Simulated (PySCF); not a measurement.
Gas-phase reaction: 2 Si₂N + SiH₂Cl₂ + 6 H₂ = 2 SiH₂ClNH₂ + c-Si₃H₆

Method: PySCF energies plus ideal-gas RRHO corrections (1 bar). † marks an energy on the PBE0/def2-TZVP geometry and frequencies; other levels use their own. 6-31G* has spherical d functions here. Open shells (unrestricted): Si₂N (multiplicity 2); the rest are closed-shell singlets. Spin-orbit splitting is ignored; it lowers the true energy and changes the entropy of Si₂N. B3LYP is the form with VWN-RPA correlation. SiH₂ClNH₂, c-Si₃H₆: computed as isolated molecules; such fragments, hydroxides, amides, oligomers or adducts are transient or little studied in the gas.

| level | ΔH°(298 K), kJ |
|---|---|
| B3LYP/6-31G* | [?] |
| B3LYP/def2-TZVP† | -619 |
| BLYP/def2-TZVP† | -513 |
| PBE0/def2-QZVP† | [?] |
| r2SCAN/def2-TZVP† | [?] |
| ωB97X-V/def2-TZVP† | -799 |

**Question.** What belongs in the gaps?

**Answer.** 
- B3LYP/6-31G*, ΔH°(298 K), kJ: -598
- PBE0/def2-QZVP†, ΔH°(298 K), kJ: -772
- r2SCAN/def2-TZVP†, ΔH°(298 K), kJ: -727
